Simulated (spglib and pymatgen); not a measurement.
Simulated powder pattern, Co Kα, λ = 1.79026 Å (kinematic, ideal powder, no thermal factors, no anomalous dispersion; the 14 strongest lines at most, above 1 %, up to 2θ = 90°):

```csv
2θ (°),I/Imax (%)
32.50,43
32.58,86
34.01,82
36.81,48
36.88,100
47.75,16
47.81,31
58.03,63
58.18,31
62.71,33
62.76,67
69.00,40
69.13,20
70.86,14
```

**Question.** Pick the candidate that matches the pattern.
A) RbCu3S2, C2/m (No. 12), a = 14.5901 Å, b = 3.8856 Å, c = 8.4561 Å, α = γ = 90.00°, β = 111.76°
B) TlCu3S2, C2/m (No. 12), a = 14.4270 Å, b = 3.8111 Å, c = 8.3955 Å, α = γ = 90.00°, β = 111.16°
C) AsIrS, P2₁3 (No. 198), a = b = c = 5.8162 Å, α = β = γ = 90.00°
D) Cu3AsS4, Pmn2₁ (No. 31), a = 7.3648 Å, b = 6.3979 Å, c = 6.1210 Å, α = β = γ = 90.00°

**Answer.** D, Cu3AsS4, Pmn2₁ (No. 31), a = 7.3648 Å, b = 6.3979 Å, c = 6.1210 Å, α = β = γ = 90.00°

Other candidates: AsIrS, DFT-relaxed, Materials Project mp-1228823; RbCu3S2, DFT-relaxed, Materials Project mp-10985; TlCu3S2, DFT-relaxed, Materials Project mp-13829.

Structure: Materials Project mp-3345, relaxed with DFT. Analysis: spglib and pymatgen, 0.01 Å.
